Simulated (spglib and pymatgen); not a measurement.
Simulated powder pattern, Fe Kα, λ = 1.93735 Å (kinematic, ideal powder, no thermal factors, no anomalous dispersion; the 14 strongest lines at most, above 1 %, up to 2θ = 90°):

```
2θ (°)  I/Imax (%)
------  ----------
15.79           12
27.29           19
27.99           31
32.69           14
34.69           43
35.96           31
38.15          100
38.81           28
49.38           12
58.14           15
58.35           14
69.83           12
70.82           13
72.30           11
```

Q: Which structure gives this pattern?
A) Cs2V5O13, I4mm (No. 107), a = b = 7.7983 Å, c = 11.5925 Å, α = β = γ = 90.00°
B) Cs2BeO2, P2₁/c (No. 14), a = 8.1384 Å, b = 6.1271 Å, c = 11.7338 Å, α = γ = 90.00°, β = 131.13°
C) Cs(WO3)2, Fd-3m, origin choice 1 (No. 227), a = b = c = 10.3613 Å, α = β = γ = 90.00°
D) Cs6Br4O, R-3c, hexagonal axes (No. 167), a = b = 13.7670 Å, c = 17.4936 Å, α = β = 90.00°, γ = 120.00°

A: D, Cs6Br4O, R-3c, hexagonal axes (No. 167), a = b = 13.7670 Å, c = 17.4936 Å, α = β = 90.00°, γ = 120.00°

Other candidates: Cs2V5O13, DFT-relaxed, Materials Project mp-616573; Cs(WO3)2, DFT-relaxed, Materials Project mp-21857; Cs2BeO2, DFT-relaxed, Materials Project mp-755292.

Coordinates from mp-1178399 of the Materials Project (computed, not measured). (spglib and pymatgen; tolerance 0.01 Å.)
